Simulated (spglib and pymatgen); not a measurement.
## Dy₃Cu₃Sb₄: a form to analyse

```cif
data_Cu12Dy12Sb16
_chemical_formula_sum 'Dy12 Cu12 Sb16'
_space_group_name_H-M_alt 'I-43d'
_space_group_IT_number 220
_space_group_name_Hall 'I -4bd 2c 3'
_cell_length_a 9.53850
_cell_length_b 9.53850
_cell_length_c 9.53850
_cell_angle_alpha 90.000
_cell_angle_beta 90.000
_cell_angle_gamma 90.000
loop_
_atom_site_label
_atom_site_type_symbol
_atom_site_symmetry_multiplicity
_atom_site_Wyckoff_symbol
_atom_site_fract_x
_atom_site_fract_y
_atom_site_fract_z
_atom_site_occupancy
Dy1 Dy 12 b 0.12500 0.50000 0.25000 1
Cu1 Cu 12 a 0.00000 0.25000 0.37500 1
Sb1 Sb 16 c 0.17123 0.17123 0.17123 1
```

Problem. List the strongest reflections for Cu Kα1 radiation (λ = 1.54056 Å).

Solution. Simulated powder pattern, Cu Kα1, λ = 1.54056 Å (kinematic, ideal powder, no thermal factors, no anomalous dispersion; the 30 strongest lines at most, above 1 %, up to 2θ = 90°):

| 2θ (°) | d (Å) | I/Imax (%) | hkl |
|---|---|---|---|
| 22.82 | 3.894 | 3.4 | (211) |
| 26.41 | 3.372 | 2.2 | (220) |
| 29.59 | 3.016 | 57 | (310) |
| 35.17 | 2.549 | 100 | (321) |
| 42.34 | 2.133 | 37 | (420) |
| 44.52 | 2.034 | 12 | (332) |
| 46.61 | 1.947 | 16 | (422) |
| 48.63 | 1.871 | 11 | (431)+(510) |
| 52.50 | 1.741 | 7.2 | (521) |
| 56.18 | 1.636 | 2.3 | (530) |
| 59.71 | 1.547 | 19 | (611)+(532) |
| 61.43 | 1.508 | 14 | (620) |
| 63.11 | 1.472 | 9.6 | (541) |
| 66.42 | 1.406 | 6.9 | (631) |
| 68.04 | 1.377 | 9.1 | (444) |
| 69.64 | 1.349 | 3.6 | (543)+(710) |
| 71.23 | 1.323 | 7.6 | (640) |
| 72.80 | 1.298 | 16 | (721)+(552) |
| 74.36 | 1.275 | 7.4 | (642) |
| 78.97 | 1.211 | 4.1 | (651)+(732) |
| 82.00 | 1.174 | 1.5 | (741) |
| 85.01 | 1.140 | 3.3 | (653) |
| 86.51 | 1.124 | 4.3 | (822)+(660) |
| 88.00 | 1.109 | 6.2 | (743)+(831) |

Coordinates from mp-1189135 of the Materials Project (computed, not measured). By spglib and pymatgen, symprec 0.01 Å.
